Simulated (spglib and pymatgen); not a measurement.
# NdIn2Ir: one structure

Consider the following.

```xyz
8
Lattice="2.1887 -5.2101 0.0000 2.1887 5.2101 0.0000 0.0000 0.0000 8.0194" Properties=species:S:1:pos:R:3 pbc="T T T"
Nd     2.1887    -4.4885     2.0048
Nd     2.1887     4.4885     6.0145
In     2.1887    -1.5201     0.4100
In     2.1887     1.5201     7.6093
In     2.1887     1.5201     4.4197
In     2.1887    -1.5201     3.5997
Ir     2.1887    -2.9212     6.0145
Ir     2.1887     2.9212     2.0048
```

Problem. Find the space group, the conventional cell and the occupied Wyckoff positions.

Solution. Orthorhombic, point group mmm, Pearson symbol oS16; the primitive cell holds 8 atoms. Sites, in one of the equivalent choices of origin:

Space group Cmcm (No. 63); a = 4.3774 Å, b = 10.4202 Å, c = 8.0194 Å, α = 90.00°, β = 90.00°, γ = 90.00°

```tsv
atom	site	symmetry	x	y	z
Nd	4c	m2m	0.0000	0.0693	0.7500
In	8f	m..	0.0000	0.6459	0.0511
Ir	4c	m2m	0.0000	0.2197	0.2500
```

Coordinates from mp-20914 of the Materials Project (computed, not measured). Worked out with spglib and pymatgen to 0.01 Å.
